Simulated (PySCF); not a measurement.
Gas-phase reaction: (CH3)2SiH2 + SiH4 ⇌ 2 CH3SiH3

Computed with PySCF and rigid-rotor harmonic-oscillator thermochemistry at 1 bar. † marks an energy on the PBE0/def2-TZVP geometry and frequencies; other levels use their own. MP2 and CCSD(T) freeze the core. All species are closed-shell singlets. B3LYP is the form with VWN-RPA correlation. MP2 isn't extrapolated to the basis-set limit. CCSD(T) isn't extrapolated to the basis-set limit.

```tsv
level	ΔH°(298 K), kJ
B3LYP/def2-TZVP†	?
CCSD(T)/def2-SVP†	2
CCSD(T)/def2-TZVPP†	3
HF/def2-TZVP†	?
MP2/def2-SVP†	2
PBE/def2-SVP	?
PBE0/def2-SVP†	?
PBE0/def2-TZVP	1
ωB97M-V/def2-TZVP†	3
```

### Question
Some entries are withheld; supply them.

### Answer

- B3LYP/def2-TZVP†, ΔH°(298 K), kJ: 1
- HF/def2-TZVP†, ΔH°(298 K), kJ: 1
- PBE/def2-SVP, ΔH°(298 K), kJ: 1
- PBE0/def2-SVP†, ΔH°(298 K), kJ: 1
